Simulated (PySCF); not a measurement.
Gas-phase reaction: trisilylamine + 4 H → NH + 3 SiH4

Method: PySCF energies plus ideal-gas RRHO corrections (1 bar). † marks an energy on the PBE0/def2-TZVP geometry and frequencies; other levels use their own. MP2 freezes the core. 6-31G* has spherical d functions here. Open shells (unrestricted): H (multiplicity 2), NH (multiplicity 3); the rest are closed-shell singlets. MP2 isn't extrapolated to the basis-set limit.

HF/6-31G* gives ΔH°(298 K) = -355 kJ.

Problem. What do MP2/def2-SVP†, PBE0/def2-TZVP, HF/def2-TZVP† give?

Solution. MP2/def2-SVP†: -286 kJ; PBE0/def2-TZVP: -333 kJ; HF/def2-TZVP†: -340 kJ. For scale, ΔH°(298 K) is -355 kJ at this level, -335 kJ at ωB97M-V/def2-TZVP†, and runs from -421 to -268 kJ over the 17 levels computed († marks an energy on the PBE0/def2-TZVP geometry).
